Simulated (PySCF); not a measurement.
Gas-phase reaction: 3 SnF₂ + 4 HBr → SnBr₄ + 2 SnH₂F₂ + 2 F

Computed with PySCF and rigid-rotor harmonic-oscillator thermochemistry at 1 bar. † marks an energy on the PBE0/def2-TZVP geometry and frequencies. CCSD(T) freezes the core. Open shells (unrestricted): F (multiplicity 2); the rest are closed-shell singlets. Spin-orbit splitting is ignored; it lowers the true energy and changes the entropy of F. Sn: scalar-relativistic def2 core potential, no spin-orbit coupling. Br: all electrons, no relativistic terms. SnH₂F₂: computed as isolated molecules; such fragments, hydroxides, amides, oligomers or adducts are transient or little studied in the gas. CCSD(T) isn't extrapolated to the basis-set limit.

LDA/def2-TZVP† gives ΔH°(298 K) = 718 kJ.

Question: What do PBE0/def2-SVP†, CCSD(T)/def2-SVP†, r2SCAN/def2-TZVP† give?

Answer: PBE0/def2-SVP†: 549 kJ; CCSD(T)/def2-SVP†: 509 kJ; r2SCAN/def2-TZVP†: 575 kJ. For scale, ΔH°(298 K) is 718 kJ at this level, 581 kJ at ωB97M-V/def2-TZVP†, and runs from 288 to 956 kJ over the 17 levels computed.
